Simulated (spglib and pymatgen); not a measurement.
```cif
data_Er2Fe12Ga12
_chemical_formula_sum 'Er2 Ga12 Fe12'
_space_group_name_H-M_alt 'Immm'
_space_group_IT_number 71
_space_group_name_Hall '-I 2 2'
_cell_length_a 5.02610
_cell_length_b 8.48916
_cell_length_c 8.65395
_cell_angle_alpha 90.000
_cell_angle_beta 90.000
_cell_angle_gamma 90.000
loop_
_space_group_symop_operation_xyz
  'x, y, z'
  '-x, -y, -z'
  '-x, -y, z'
  'x, y, -z'
  'x, -y, -z'
  '-x, y, z'
  '-x, y, -z'
  'x, -y, z'
  'x+1/2, y+1/2, z+1/2'
  '-x+1/2, -y+1/2, -z+1/2'
  '-x+1/2, -y+1/2, z+1/2'
  'x+1/2, y+1/2, -z+1/2'
  'x+1/2, -y+1/2, -z+1/2'
  '-x+1/2, y+1/2, z+1/2'
  '-x+1/2, y+1/2, -z+1/2'
  'x+1/2, -y+1/2, z+1/2'
loop_
_atom_site_label
_atom_site_type_symbol
_atom_site_symmetry_multiplicity
_atom_site_Wyckoff_symbol
_atom_site_fract_x
_atom_site_fract_y
_atom_site_fract_z
_atom_site_occupancy
Er1 Er 2 a 0.00000 0.00000 0.00000 1
Ga1 Ga 4 g 0.00000 0.33352 0.00000 1
Ga2 Ga 4 i 0.00000 0.00000 0.34316 1
Ga3 Ga 4 j 0.50000 0.00000 0.17960 1
Fe1 Fe 4 h 0.50000 0.24379 0.00000 1
Fe2 Fe 8 k 0.25000 0.25000 0.25000 1
```

Task: Decompose the zone-centre vibrations into irreducible representations and say which are IR or Raman active.

Result: Point group mmm, 13 atoms in the primitive cell, 39 modes. Γ = 4Ag + 2B1g + 2B2g + 4B3g + 3Au + 8B1u + 8B2u + 8B3u. Acoustic: B1u + B2u + B3u. IR active: 7B1u + 7B2u + 7B3u. Raman active: 4Ag + 2B1g + 2B2g + 4B3g. Silent: 3Au. (Labels as in phonopy's character tables, standard setting.)

Coordinates from mp-1104959 of the Materials Project (computed, not measured). By spglib and pymatgen, symprec 0.01 Å.
